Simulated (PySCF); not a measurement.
Gas-phase reaction: 3 Br2 + BF3 ⇌ BBr3 + 3 BrF

Energies from PySCF, thermal terms from the rigid-rotor harmonic-oscillator model, ideal gas at 1 bar. † marks an energy on the PBE0/def2-TZVP geometry and frequencies. All species are closed-shell singlets. B3LYP is the form with VWN-RPA correlation. Br: all electrons, no relativistic terms. The harmonic model lacks anharmonicity and excited electronic states, which grow with temperature; levels with a mode under 35 cm⁻¹ are left out.

ΔH° and ΔS° at 298 K: B3LYP/def2-TZVP† 662 kJ, 20 J/K; BLYP/def2-TZVP† 632 kJ, 20 J/K; PBE0/def2-QZVP† 653 kJ, 20 J/K.

Question: With the heat capacities included, give log10 K (1 bar) at 500, 600, 1400, 1800, 2000 K from B3LYP/def2-TZVP†, BLYP/def2-TZVP†, PBE0/def2-QZVP†.

Answer: 
```tsv
T (K)	B3LYP/def2-TZVP†	BLYP/def2-TZVP†	PBE0/def2-QZVP†
500	-68.0	-64.9	-67.1
600	-56.5	-53.9	-55.7
1400	-23.4	-22.3	-23.0
1800	-17.8	-17.0	-17.6
2000	-15.9	-15.1	-15.7
```
